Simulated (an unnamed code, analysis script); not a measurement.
# VAu4: energy against the total moment

Is VAu4 magnetic, nearly magnetic or plainly paramagnetic? E(M) and M(B) tell.

Main program and level: unnamed code; PBE, PAW set soft_2.

## Step 1: Set-up

The structure is tetragonal, space group I4/m (No. 87). The conventional cell has a = 6.491 Å, b = 6.491 Å, c = 4.030 Å, α = 90.00°, β = 90.00°, γ = 90.00°. Nearest to V lie 12 Au at 2.86 to 2.90 Å. Au has 9 Au at 2.83 to 2.98 Å and 3 V at 2.86 to 2.90 Å nearest. Farther neighbours are not listed.

The cell comes from the Materials Project, a database of computed structures, and the real compound, where it exists, may take another one.

## Step 2: Two spin channels first

The work starts on two spin channels, which tell the size of the moments.

Input file input.yaml:

```yaml
crystal:
  lattice:
    - [-3.2455251747, 3.2455251747, 2.01502802]
    - [3.2455251747, -3.2455251747, 2.01502802]
    - [3.2455251747, 3.2455251747, -2.01502802]
  atoms:
    - { symbol: V, position: [0.0, 0.0, 0.0], spin: 1.5 }
    - { symbol: Au, position: [0.60341642, 0.20474355, 0.80815997] }
    - { symbol: Au, position: [0.39658358, 0.79525645, 0.19184003] }
    - { symbol: Au, position: [0.20474355, 0.39658358, 0.60132713] }
    - { symbol: Au, position: [0.79525645, 0.60341642, 0.39867287] }
magnetization:
  spin_polarized: true
kpoints:
  mp_grid: { grid: [10, 10, 10] }
hamiltonian:
  xc: pbe
scf:
  occupations: { method: fermi_dirac, width: 0.05 }
  max_iter: 120
  convergence: { dr2_threshold: 1.0e-08 }
output:
  write_density: true
  write_potential: true
  elf: true
  volumetric_format: npy
```

On the command line:

```sh
> dft run input.yaml --threads 1 --pin off --max-ram 2560MiB --backend cpu --events-out ev --progress --plain --runs-dir out
```

Numbers of over 12 decimals in the logs are rounded to 6 here.

The log of the run:

```text
Engine: dft, x86_64-unknown-linux-gnu
Pseudopotentials: kind: paw
Pseudopotential: V, paw, valence charge 13, recommended cutoff 420 eV (normal), V.paw
Pseudopotential: Au, paw, valence charge 19, recommended cutoff 420 eV (normal), Au.paw
Functional definition: PBE
  parameter kappa = 0.804
  parameter beta = 0.066725
  exchange = pbe_x(kappa = kappa, mu = beta*pi^2/3)
  correlation = pbe_c(beta = beta)
Crystal: 5 atoms, lattice volume = 84.901 Å³
Basis set: ecut = 420 eV, 1671 PW (Γ)
Bands: 55, of which v1, the nominal top of the filled ones, is band 45 counted from 1 (44 counted from 0)
Symmetry: 8 space group operations
Space group: I4/m (ITA 87), of the structure as read, at distance tolerance 4.4e-5 Å
Magnetic group: BNS 87.75 (UNI 735), of the structure as read, at distance tolerance 4.4e-5 Å
k-points: 144 of 1000
Non-local potential: V, projectors of the file, l = 0: 3, l = 1: 2, l = 2: 3, l = 3: 1
Non-local potential: Au, projectors of the file, l = 0: 3, l = 1: 2, l = 2: 2, l = 3: 1
PAW form: soft (Blöchl's): semilocal exchange-correlation on the pseudo side does not see the compensation charge
PAW one-centre angular grid: V, 590 points (default); XC on 64 Gauss nodes
PAW one-centre angular grid: Au, 590 points (default); XC on 64 Gauss nodes
Initial density: superposition of atomic densities (chi_scale 0.1, normalization cell, long waves kept (reshape's long-wave potential 0.00 eV rms))
Starting moments: Σ|m| = 1.5 μB on 1 of 5 sites
Initial wavefunctions: pseudopotential atomic-orbital guess
Functional: x = pbe(κ = 0.804, μ = 0.219515), c = pbe(β = 0.066725)
SCF iter   1: F=—  HF=-55514.576199 eV  |F-HF|=—  |Δ(HF+E_count)|=         —  Δρ=1.16e-1 (↑1.16e-1 ↓6.92e-2)  dr2=4.44e1  dr2_m=1.41e0  M=2.499 μB ∫|m|=2.785 μB  β_m=0.30  ethr=3.10e-3  ⟨swp⟩=4.9  Hψ=48292  notcnv=0  defer=129
Mixer restart at iter 1: flushing history
preconditioner: auto → Kerker (q_TF=auto, 2.750 Å⁻¹)  [metal: Δε(μ)=0.001 eV  Ē_g=7.677 eV  σ=0.050 eV  W_gap=0.01  n_scr=36 (ndim 8)  ℏωp=28.2 eV  f_vac=0.000  D(μ)=6.24/eV (n_scr^D=62)]
spin=Collinear: Kerker preconditioning applied to the charge; magnetization (m = ρ↑ − ρ↓) channel mixes plain (no charge-response kernel on spin).
SCF iter   2: F=—  HF=-55512.251214 eV  |F-HF|=—  |Δ(HF+E_count)|=    2.32e0  Δρ=5.55e-2 (↑5.55e-2 ↓3.98e-2)  dr2=1.49e1  dr2_m=2.44e-1  M=2.289 μB ∫|m|=2.531 μB  β_m=0.45  ethr=3.10e-3  ⟨swp⟩=2.8  Hψ=29290  notcnv=0  defer=847
SCF iter   3: F=—  HF=-55509.814383 eV  |F-HF|=—  |Δ(HF+E_count)|=    2.44e0  Δρ=1.40e-2 (↑1.40e-2 ↓1.20e-2)  dr2=1.28e0  dr2_m=6.85e-3  M=2.225 μB ∫|m|=2.460 μB  β_m=0.61  ethr=3.10e-3  ⟨swp⟩=3.0  Hψ=26795  notcnv=0  defer=849
SCF iter   4: F=—  HF=-55509.596701 eV  |F-HF|=—  |Δ(HF+E_count)|=   2.18e-1  Δρ=1.88e-2 (↑1.88e-2 ↓5.46e-3)  dr2=3.07e-1  dr2_m=6.83e-2  M=1.974 μB ∫|m|=2.222 μB  β_m=0.61  ethr=1.44e-3  ⟨swp⟩=2.2  Hψ=21203  notcnv=0  defer=800
SCF iter   5: F=—  HF=-55509.748472 eV  |F-HF|=—  |Δ(HF+E_count)|=   1.52e-1  Δρ=1.16e-2 (↑1.16e-2 ↓2.42e-3)  dr2=1.49e-1  dr2_m=2.71e-2  M=1.910 μB ∫|m|=2.157 μB  β_m=0.81  ethr=3.44e-4  ⟨swp⟩=2.1  Hψ=27341  notcnv=0  defer=788
SCF iter   6: F=—  HF=-55509.762007 eV  |F-HF|=—  |Δ(HF+E_count)|=   1.35e-2  Δρ=3.87e-3 (↑3.87e-3 ↓1.20e-3)  dr2=1.32e-2  dr2_m=3.62e-3  M=1.964 μB ∫|m|=2.207 μB  β_m=0.90  ethr=1.68e-4  ⟨swp⟩=2.5  Hψ=30334  notcnv=0  defer=791
SCF iter   7: F=—  HF=-55509.764051 eV  |F-HF|=—  |Δ(HF+E_count)|=   2.04e-3  Δρ=1.36e-3 (↑1.36e-3 ↓2.84e-4)  dr2=2.35e-3  dr2_m=3.69e-4  M=1.962 μB ∫|m|=2.206 μB  β_m=0.95  ethr=1.49e-5  ⟨swp⟩=2.1  Hψ=28187  notcnv=0  defer=758
SCF iter   8: F=—  HF=-55509.763994 eV  |F-HF|=—  |Δ(HF+E_count)|=   5.65e-5  Δρ=2.05e-4 (↑2.05e-4 ↓1.43e-4)  dr2=1.66e-4  dr2_m=2.72e-6  M=1.953 μB ∫|m|=2.196 μB  β_m=0.98  ethr=2.64e-6  ⟨swp⟩=2.0  Hψ=22645  notcnv=0  defer=759
SCF iter   9: F=—  HF=-55509.763975 eV  |F-HF|=—  |Δ(HF+E_count)|=   1.94e-5  Δρ=3.92e-5 (↑3.92e-5 ↓2.15e-5)  dr2=1.58e-6  dr2_m=3.35e-7  M=1.950 μB ∫|m|=2.193 μB  β_m=0.99  ethr=1.87e-7  ⟨swp⟩=2.4  Hψ=22836  notcnv=0  defer=759
SCF iter  10: F=—  HF=-55509.763975 eV  |F-HF|=—  |Δ(HF+E_count)|=   1.72e-7  Δρ=1.24e-5 (↑1.24e-5 ↓8.83e-6)  dr2=8.23e-8  dr2_m=5.83e-8  M=1.950 μB ∫|m|=2.193 μB  β_m=0.99  ethr=1.77e-9  ⟨swp⟩=2.0  Hψ=27603  notcnv=0  defer=759
SCF iter  11: F=—  HF=-55509.763975 eV  |F-HF|=—  |Δ(HF+E_count)|=   6.42e-8  Δρ=1.70e-5 (↑1.70e-5 ↓3.11e-6)  dr2=2.72e-7  dr2_m=6.58e-8  M=1.950 μB ∫|m|=2.193 μB  β_m=0.99  ethr=9.24e-11  ⟨swp⟩=2.0  Hψ=27779  notcnv=0  defer=759
SCF iter  12: F=—  HF=-55509.763975 eV  |F-HF|=—  |Δ(HF+E_count)|=   2.35e-8  Δρ=5.09e-6 (↑5.09e-6 ↓6.96e-7)  dr2=3.02e-8  dr2_m=4.82e-9  M=1.950 μB ∫|m|=2.193 μB  β_m=0.92  ethr=9.24e-11  ⟨swp⟩=2.1  Hψ=27798  notcnv=0  defer=759
SCF iter  13: F=—  HF=-55509.763975 eV  |F-HF|=—  |Δ(HF+E_count)|=  6.04e-10  Δρ=6.16e-7 (↑6.16e-7 ↓2.18e-7)  dr2=6.09e-10  dr2_m=4.16e-11  M=1.950 μB ∫|m|=2.193 μB  β_m=0.96  ethr=3.40e-11  ⟨swp⟩=2.1  Hψ=23088  notcnv=0  defer=759
SCF iter  14: F=-55509.763975 eV  HF=-55509.763975 eV  |F-HF|=7.28e-11  |Δ(HF+E_count)|=  7.28e-12  Δρ=2.25e-7 (↑2.25e-7 ↓5.28e-8)  dr2=8.55e-11  dr2_m=7.17e-12  M=1.950 μB ∫|m|=2.193 μB  ethr=1.00e-12  ⟨swp⟩=7.7  Hψ=47812  notcnv=0
SCF 1 converged in 14 iterations: F = -55509.763975 eV  dr2 = 8.55e-11
  greatest PAW one-centre occupation: 1.000 electrons in one spin orbital (limit 2), on the Au atom at site 4 (counted from 0), in its partial waves of l = 0
SCF converged after 14 iterations
Magnetization: 1.9500 μB (45.4750 up, 43.5250 down)
Absolute magnetization: 2.2048 μB (∫|ρ↑−ρ↓|, with the PAW one-centre terms)
Spin contamination: 0.1146 ħ² per cell (⟨S²⟩ above its minimum at these occupations)
Per-site moments (μB) at R_I (Å): [(1.854648, 1.180069), (-0.00262945, 1.168678), (-0.00262945, 1.168678), (-0.00262945, 1.168678), (-0.00262945, 1.168678)]
Free energy (F): -55509.763975 eV
Harris-Foulkes:  -55509.763975 eV  (|F-HF|=7.28e-11)
Internal energy: -55509.728514 eV  (E = F + TS)
E sigma→0 (E₀):  -55509.746245 eV
Entropy (-TS):   -0.035460 eV (-7.092 meV/atom)
Fermi energy:    19.425962 eV
--- Per-component energies (eV) ---
  E_band       = -1059.008034
  E_kinetic    = 2750.379322
  E_local      = -8039.124813  (includes V_loc(G=0)·N_el)
  E_nonlocal   = 249.574964
  E_hartree    = 3444.314568
  E_xc         = -1042.455777
  E_vxc        = -1266.285364  (∫ρ·V_xc dr)
  E_paw        = -39938.356796  (= ΣΔE_a)
  E_vpaw       = -1642.187478  (= ΣTr[D̂ρ^β])
  E_aug_tail   = 0.006166  (compensation charges beyond the density's cutoff)
  E_ewald      = -12934.066148
  E_smearing   = -0.035460  (= −TS)
  E_closure    = 0.000000  (closes the sum)
  Σ components = -55509.763975   (vs F -55509.763975, Δ=0.00e0)
--- Band table (eV; the first three rows and the last of 288) ---
  k-point 0 ↑: bands = [... 41 lower, 17.1723, 18.5681, 18.8960, 19.4879, 19.4879, 21.1193, 21.1193, 21.9971, ... 6 higher]
  k-point 1 ↑: bands = [... 41 lower, 17.1545, 18.5273, 18.8924, 19.4710, 19.5256, 20.4842, 21.1165, 22.1089, ... 6 higher]
  k-point 2 ↑: bands = [... 41 lower, 17.1204, 18.4532, 18.8909, 19.4209, 19.6123, 19.8343, 21.0912, 22.0499, ... 6 higher]
  k-point 143 ↓: bands = [... 41 lower, 17.3028, 17.5365, 17.5365, 20.7295, 20.9293, 20.9960, 20.9960, 21.3190, ... 6 higher]
```

Run time: 93 s. Hardware: 1 thread of AMD EPYC 7R32 (Zen 2), shared host; peak memory 1.1 GiB.

The column dr2 measures how far the density is from self-consistency, as an energy; F and HF (Harris–Foulkes) agree once it is small.

Spin moment in the atom's sphere by atom:

| atom | spin moment in the atom's sphere (μB) |
| --- | --- |
| V1 | 1.85 |
| Au2 | 0.00 |
| Au3 | 0.00 |
| Au4 | 0.00 |
| Au5 | 0.00 |

Tables count atoms from 1; parts of the log count from 0.

The run ends ferromagnetic, with a net moment of 1.95 μB a cell. With one V atom carrying the moment, parallel order of its images is forced by the cell, not found.

Spin density in the ab plane of the conventional cell at fractional z = 0.000, with atoms of V and Au within 0.2 Å of it.

Ten even steps from '_' (0.0 e/Å³) to '@' (2.0 e/Å³), each cell a mean:
```
##--..__________________________::++
--..______________________________::
____________________________________
____________________________________
____________________________________
____________________________________
____________________________________
____________________________________
____________________________________
____________________________________
____________________________________
____________________________________
____________________________________
____________________________________
____________________________________
..________________________________..
==..____________________________..--
@@++..__________________________--##
```
Columns run along a (6.5 Å), rows up along b (6.5 Å), edges of the conventional cell, whose origin can differ from the input's. Atoms in or near the plane, at fractional coordinates: V at (0.00, 0.00), Au at (0.20, 0.40), Au at (0.80, 0.60), Au at (0.40, 0.80), Au at (0.60, 0.20).

Valence density in the ab plane of the conventional cell at fractional z = 0.000, with atoms of V and Au within 0.2 Å of it. It is the smooth field of the valence electrons, not physical close to the nuclei.

Values in e/Å³, 10 rows by 16 columns, each cell a mean:
```
 8  3  0  0  0  1  2  1  0  0  0  0  0  0  1  6
 0  0  0  0  2  7 11  8  2  0  0  0  0  0  0  0
 0  0  0  0  2  6  9  7  2  0  0  1  2  2  1  0
 0  0  0  0  0  1  1  1  0  0  1  5 11 10  4  1
 0  0  1  2  1  0  0  0  0  0  1  4  8  7  3  1
 0  2  8 11  7  2  0  0  0  0  0  0  1  1  0  0
 0  2  6  9  6  2  0  0  1  2  2  1  0  0  0  0
 0  0  1  1  1  0  0  1  6 11 10  4  1  0  0  0
 1  0  0  0  0  0  0  1  4  8  7  3  0  0  0  1
11  4  0  0  0  0  0  0  0  1  1  0  0  0  2  8
```
Columns run along a (6.5 Å), rows up along b (6.5 Å), edges of the conventional cell, whose origin can differ from the input's. Atoms in or near the plane, at fractional coordinates: V at (0.00, 0.00), Au at (0.20, 0.40), Au at (0.80, 0.60), Au at (0.40, 0.80), Au at (0.60, 0.20).

ELF in the ab plane of the conventional cell at fractional z = 0.000, with atoms of V and Au within 0.2 Å of it. It is the smooth field of the valence electrons, not physical close to the nuclei.

Ten even steps from '_' (0.13) to '@' (0.74), each cell a mean:
```
@@%%--__::::::--::..__________..**@@
##==__..--==++**++--..__________::**
..____::--++##%%##==::______....__..
______::--**%%@@%%++::......::--::..
______..::++##%%##==....::======--::
________..--++++==::..::==**##**==::
________....::--::....::++%%@@%%**--
......::::............::++##@@%%++::
..::==++++--::..____..::==**##**==::
..--**####**--....__....::------::..
..==##@@@@**==::....::::........____
..==**%%%%**--....::====--....______
..--++****==::..::++****++--..______
..::------::....--**%%%%##==::..____
__..::::....__..--##%%@@##==--..____
==..__________..--++####**==--____--
@@**..__________..--====--::::__--%%
@@@@==________..............__..##@@
```
Columns run along a (6.5 Å), rows up along b (6.5 Å), edges of the conventional cell, whose origin can differ from the input's. Atoms in or near the plane, at fractional coordinates: V at (0.00, 0.00), Au at (0.20, 0.40), Au at (0.80, 0.60), Au at (0.40, 0.80), Au at (0.60, 0.20).

## Step 3: Mesh refined

Levels at the Fermi energy are partly filled, so moments and energy differences can hang on the k-mesh, and the state is solved again on a denser one.

input.yaml, the sections that differ from step 2:

```yaml
crystal:
  lattice:
    - [-3.2455251747, 3.2455251747, 2.01502802]
    - [3.2455251747, -3.2455251747, 2.01502802]
    - [3.2455251747, 3.2455251747, -2.01502802]
  atoms:
    - { symbol: V, position: [0.0, 0.0, 0.0], spin: 1.85 }
    - { symbol: Au, position: [0.60341642, 0.20474355, 0.80815997] }
    - { symbol: Au, position: [0.39658358, 0.79525645, 0.19184003] }
    - { symbol: Au, position: [0.20474355, 0.39658358, 0.60132713] }
    - { symbol: Au, position: [0.79525645, 0.60341642, 0.39867287] }
kpoints:
  mp_grid: { grid: [11, 11, 11] }
basis:
  ecutwfc: 420.0
checkpoint:
  read: start
  write: ck
  compress: false
  write_wavefunctions: false
  write_every: 100000
# magnetization, hamiltonian, scf: as in step 2
# output: removed
```

On the command line:

```sh
> dft run input.yaml --threads 2 --pin off --max-ram 5120MiB --backend cpu --events-out ev --progress --plain --runs-dir out
```

The log of the run:

```text
[...]
Absolute magnetization: 2.1969 μB (∫|ρ↑−ρ↓|, with the PAW one-centre terms)
[...]
Per-site moments (μB) at R_I (Å): [(1.846490, 1.180069), (-0.00292685, 1.168678), (-0.00292685, 1.168678), (-0.00292685, 1.168678), (-0.00292685, 1.168678)]
Free energy (F): -55509.765501 eV
[...]
Internal energy: -55509.731541 eV  (E = F + TS)
E sigma→0 (E₀):  -55509.748521 eV
Entropy (-TS):   -0.033961 eV (-6.792 meV/atom)
Fermi energy:    19.425499 eV
[...]
[key lines of the parts left out:]
SCF converged after 6 iterations
Magnetization: 1.9380 μB (45.4690 up, 43.5310 down)
```

It took 27 s on 2 threads; peak memory 1.2 GiB.

Spin moment in the atom's sphere by atom:

| atom | spin moment in the atom's sphere (μB) |
| --- | --- |
| V1 | 1.85 |
| Au2 | 0.00 |
| Au3 | 0.00 |
| Au4 | 0.00 |
| Au5 | 0.00 |

The run ends ferromagnetic, with a net moment of 1.94 μB a cell, against 1.95 μB on the first mesh.

## Step 4: Without spin

The state without spin is the zero of E(M).

input.yaml, the sections that differ from step 3:

```yaml
crystal:
  lattice:
    - [-3.2455251747, 3.2455251747, 2.01502802]
    - [3.2455251747, -3.2455251747, 2.01502802]
    - [3.2455251747, 3.2455251747, -2.01502802]
  atoms:
    - { symbol: V, position: [0.0, 0.0, 0.0] }
    - { symbol: Au, position: [0.60341642, 0.20474355, 0.80815997] }
    - { symbol: Au, position: [0.39658358, 0.79525645, 0.19184003] }
    - { symbol: Au, position: [0.20474355, 0.39658358, 0.60132713] }
    - { symbol: Au, position: [0.79525645, 0.60341642, 0.39867287] }
# kpoints, hamiltonian, scf, basis: as in step 3
# magnetization: removed
# checkpoint: removed
```

On the command line:

```sh
> dft run input.yaml --threads 1 --pin off --max-ram 2560MiB --backend cpu --events-out ev --progress --plain --runs-dir out
```

The log of the run:

```text
[...]
Crystal: 5 atoms, lattice volume = 84.901 Å³
Basis set: ecut = 420 eV, 1671 PW (Γ)
Bands: 51, of which v1, the nominal top of the filled ones, is band 45 counted from 1 (44 counted from 0)
Symmetry: 8 space group operations
[...]
k-points: 186 of 1331
[...]
SCF iter   1: F=—  HF=-55509.462209 eV  |F-HF|=—  |Δ(HF+E_count)|=         —  Δρ=1.34e-2  dr2=1.88e-1  ethr=1.77e-3  ⟨swp⟩=4.4  Hψ=27312  notcnv=0
[...]
SCF iter   8: F=-55509.454133 eV  HF=-55509.454133 eV  |F-HF|=3.47e-9  |Δ(HF+E_count)|=   1.06e-8  Δρ=2.87e-6  dr2=7.70e-9  ethr=1.12e-11  ⟨swp⟩=1.3  Hψ=24307  notcnv=0
SCF 1 converged in 8 iterations: F = -55509.454133 eV  dr2 = 7.70e-9
[...]
SCF converged after 8 iterations
Free energy (F): -55509.454133 eV
[...]
Internal energy: -55509.383869 eV  (E = F + TS)
E sigma→0 (E₀):  -55509.419001 eV
Entropy (-TS):   -0.070264 eV (-14.053 meV/atom)
Fermi energy:    19.598811 eV
[...]
```

Wall time 26 s (1 thread); peak memory 0.79 GiB.

The free collinear run lies 311 meV below it.

## Step 5: Without spin, levels printed

Changes to input.yaml since step 4:

```diff
@@ -21 +21,3 @@
   ecutwfc: 420.0
+output:
+  eigenvalues: true
```

The log of the run:

```text
[...]
Crystal: 5 atoms, lattice volume = 84.901 Å³
Basis set: ecut = 420 eV, 1671 PW (Γ)
Bands: 54, of which v1, the nominal top of the filled ones, is band 45 counted from 1 (44 counted from 0)
Symmetry: 8 space group operations
[...]
k-points: 186 of 1331
[...]
--- Band table (eV; the first three rows and the last of 186) ---
  k-point 0: bands = [... 41 lower, 17.1961, 19.0549, 19.5400, 19.8336, 19.8336, 21.1469, 21.1469, 22.1898, ... 5 higher]
  k-point 1: bands = [... 41 lower, 17.1934, 18.9825, 19.5301, 19.8163, 19.8651, 20.7002, 21.1482, 22.2797, ... 5 higher]
  k-point 2: bands = [... 41 lower, 17.2011, 18.8250, 19.5115, 19.7658, 19.9430, 20.2190, 21.1433, 22.2128, ... 5 higher]
  k-point 185: bands = [... 41 lower, 17.0103, 17.5172, 17.8065, 19.9066, 19.9723, 20.0578, 20.2010, 20.3257, ... 5 higher]
[key lines of the parts left out:]
SCF converged after 8 iterations
Free energy (F): -55509.454133 eV
Fermi energy:    19.598811 eV
```

The job ended after 26 s (1 thread; peak memory 0.81 GiB).

## Step 6: Total moment fixed at 0.28 μB

Two Fermi levels, one a spin, hold the total moment exactly, which reaches states that a free run would leave.

input.yaml, the sections that differ from step 5:

```yaml
crystal:
  lattice:
    - [-3.2455251747, 3.2455251747, 2.01502802]
    - [3.2455251747, -3.2455251747, 2.01502802]
    - [3.2455251747, 3.2455251747, -2.01502802]
  atoms:
    - { symbol: V, position: [0.0, 0.0, 0.0], spin: 0.28 }
    - { symbol: Au, position: [0.60341642, 0.20474355, 0.80815997] }
    - { symbol: Au, position: [0.39658358, 0.79525645, 0.19184003] }
    - { symbol: Au, position: [0.20474355, 0.39658358, 0.60132713] }
    - { symbol: Au, position: [0.79525645, 0.60341642, 0.39867287] }
magnetization:
  spin_polarized: true
  initial_magnetization: 0.28
  spin_locking: { lock_magnetization: hard }
# kpoints, hamiltonian, scf, basis: as in step 5
# output: removed
```

The log of the run:

```text
[...]
Crystal: 5 atoms, lattice volume = 84.901 Å³
Basis set: ecut = 420 eV, 1671 PW (Γ)
Bands: 54, of which v1, the nominal top of the filled ones, is band 45 counted from 1 (44 counted from 0)
Symmetry: 8 space group operations
[...]
k-points: 186 of 1331
[...]
Starting moments: Σ|m| = 0.28 μB on 1 of 5 sites
[...]
SCF iter   1: F=—  HF=-55514.160358 eV  |F-HF|=—  |Δ(HF+E_count)|=         —  Δρ=8.77e-2 (↑8.77e-2 ↓8.04e-2)  dr2=4.27e1  dr2_m=2.40e-2  M=0.280 μB ∫|m|=0.505 μB  β_m=0.30  ethr=3.10e-3  ⟨swp⟩=4.7  Hψ=60455  notcnv=0  defer=100
[...]
SCF iter  16: F=-55509.499428 eV  HF=-55509.499428 eV  |F-HF|=5.53e-10  |Δ(HF+E_count)|=  9.46e-10  Δρ=3.88e-7 (↑3.58e-7 ↓3.88e-7)  dr2=6.17e-10  dr2_m=9.32e-12  M=0.280 μB ∫|m|=0.603 μB  ethr=2.73e-12  ⟨swp⟩=1.0  Hψ=57187  notcnv=0
SCF 1 converged in 16 iterations: F = -55509.499428 eV  dr2 = 6.17e-10
[...]
SCF converged after 16 iterations
Stability checked in part: among states of this total moment the steps that led to this state did not find it unstable. No probe was made; neither looks for a lower state of another moment (fixed_total_moment; see scf.lower_state_search)
Magnetization: 0.2800 μB (44.6400 up, 44.3600 down)
Absolute magnetization: 0.6533 μB (∫|ρ↑−ρ↓|, with the PAW one-centre terms)
[...]
Per-site moments (μB) at R_I (Å): [(0.359214, 1.180069), (-0.015129, 1.168678), (-0.015129, 1.168678), (-0.015129, 1.168678), (-0.015129, 1.168678)]
Free energy (F): -55509.499428 eV
[...]
Internal energy: -55509.446661 eV  (E = F + TS)
E sigma→0 (E₀):  -55509.473044 eV
Entropy (-TS):   -0.052767 eV (-10.553 meV/atom)
Fermi energy:    19.586962 (↑ 19.470535, ↓ 19.703388) eV
[...]
```

The job ended after 2 min (1 thread; peak memory 1.2 GiB).

The energy is -45.3 meV from the state without spin, and the largest site carries 0.359 μB.

(Part 1 of 2 ends here.)

[Logs and program files are shortened in this print: banners, set-up blocks, solver, clock and traceback lines can be left out without a mark of their own.]

[Logs are printed without paths, hosts, clocks, repeated set-up lines and the standing remarks that a program may print on its own settings, such as how far it seeks lower states.]

[Hosts, paths, dates, database ids (printed as entryN), source tags and the programs' standing remarks are cut or masked in the printed files.]
